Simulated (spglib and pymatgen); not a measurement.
## CsReOF6 in P2₁/c

Space group P2₁/c (No. 14); a = 8.2183 Å, b = 7.2752 Å, c = 10.9898 Å, α = 90.00°, β = 92.65°, γ = 90.00°

```
atom  site  symmetry       x       y       z
----  ----  --------  ------  ------  ------
Cs      4e         1  0.2197  0.2413  0.4995
Re      4e         1  0.7166  0.2798  0.2371
O       4e         1  0.5787  0.2600  0.3479
F       4e         1  0.2695  0.0469  0.2465
F       4e         1  0.1723  0.5530  0.2207
F       4e         1  0.1039  0.8381  0.1492
F       4e         1  0.6228  0.0866  0.1352
F       4e         1  0.8725  0.3133  0.1092
F       4e         1  0.5599  0.3901  0.1215
```

### Question
List all atoms of the conventional cell.

### Answer
36 atoms, in fractional coordinates:

```tsv
atom	x	y	z
Cs	0.2197	0.2413	0.4995
Cs	0.2197	0.2587	0.9995
Cs	0.7803	0.7413	0.0005
Cs	0.7803	0.7587	0.5005
Re	0.2834	0.7202	0.7629
Re	0.2834	0.7798	0.2629
Re	0.7166	0.2202	0.7371
Re	0.7166	0.2798	0.2371
O	0.4213	0.7400	0.6521
O	0.4213	0.7600	0.1521
O	0.5787	0.2400	0.8479
O	0.5787	0.2600	0.3479
F	0.2695	0.0469	0.2465
F	0.2695	0.4531	0.7465
F	0.7305	0.5469	0.2535
F	0.7305	0.9531	0.7535
F	0.1723	0.5530	0.2207
F	0.1723	0.9470	0.7207
F	0.8277	0.0530	0.2793
F	0.8277	0.4470	0.7793
F	0.1039	0.6619	0.6492
F	0.1039	0.8381	0.1492
F	0.8961	0.1619	0.8508
F	0.8961	0.3381	0.3508
F	0.3772	0.5866	0.3648
F	0.3772	0.9134	0.8648
F	0.6228	0.0866	0.1352
F	0.6228	0.4134	0.6352
F	0.1275	0.6867	0.8908
F	0.1275	0.8133	0.3908
F	0.8725	0.1867	0.6092
F	0.8725	0.3133	0.1092
F	0.4401	0.6099	0.8785
F	0.4401	0.8901	0.3785
F	0.5599	0.1099	0.6215
F	0.5599	0.3901	0.1215
```

Coordinates from mp-557451 of the Materials Project (computed, not measured). Worked out with spglib and pymatgen to 0.01 Å.
